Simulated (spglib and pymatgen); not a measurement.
A powder of NaVS₂ is trigonal.

Simulated powder pattern, Cu Kα, λ = 1.54184 Å (kinematic, ideal powder, no thermal factors, no anomalous dispersion; the 18 strongest lines at most, above 1 %, up to 2θ = 90°):

```
2θ (°)  I/Imax (%)
------  ----------
13.28           60
29.22          5.7
30.24           39
34.08          5.0
36.73          100
43.10           26
46.71          9.6
51.15           40
53.09          7.5
54.64           19
55.09          5.0
60.58          4.5
64.61           16
68.05          5.3
69.05          5.5
78.11          6.4
78.49          9.4
86.79           14
```

**Question.** What lattice and cell parameters give these lines?

**Answer.** Centring R, a = b = 3.5716 Å, c = 20.0044 Å, α = β = 90.00°, γ = 120.00°. Lines: 13.28° (0003), 29.22° (1 0 -1 1), 30.24° (0 1 -1 2), 34.08° (1 0 -1 4), 36.73° (0 1 -1 5), 43.10° (1 0 -1 7), 46.71° (0 1 -1 8), 51.15° (1 1 -2 0), 53.09° (1 1 -2 3), 54.64° (1 0 -1 10), 55.09° (0 0 0 12), 60.58° (2 0 -2 2), 64.61° (2 0 -2 5), 68.05° (1 0 -1 13), 69.05° (0 2 -2 7), 78.11° (0 2 -2 10), 78.49° (1 1 -2 12), 86.79° (1 2 -3 5). The structure behind the pattern has space group R3m, hexagonal axes (No. 160); the lines alone need not fix it.

The structure is the DFT-relaxed one (GGA, GGA+U or r2SCAN) of Materials Project entry mp-10225. (spglib and pymatgen; tolerance 0.01 Å.)
